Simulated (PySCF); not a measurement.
Gas-phase reaction: 2 SnH2 + 3 Cl2 ⇌ 2 SnCl3 + 4 H

Energies from PySCF, thermal terms from the rigid-rotor harmonic-oscillator model, ideal gas at 1 bar. † marks an energy on the PBE0/def2-TZVP geometry and frequencies. CCSD(T) freezes the core. Open shells (unrestricted): SnCl3 (multiplicity 2), H (multiplicity 2); the rest are closed-shell singlets. Sn: scalar-relativistic def2 core potential, no spin-orbit coupling. SnH2, SnCl3: computed as isolated molecules; such fragments, hydroxides, amides, oligomers or adducts are transient or little studied in the gas. CCSD(T) isn't extrapolated to the basis-set limit.

```
level               ΔH°(298 K), kJ
------------------  --------------
CCSD(T)/def2-SVP†             -192
PBE/def2-TZVP†                 ___
PBE0/def2-SVP†                -230
ωB97M-V/def2-TZVP†             ___
ωB97X-V/def2-TZVP†            -156
```

What belongs in the gaps?


- PBE/def2-TZVP†, ΔH°(298 K), kJ: -147
- ωB97M-V/def2-TZVP†, ΔH°(298 K), kJ: -139
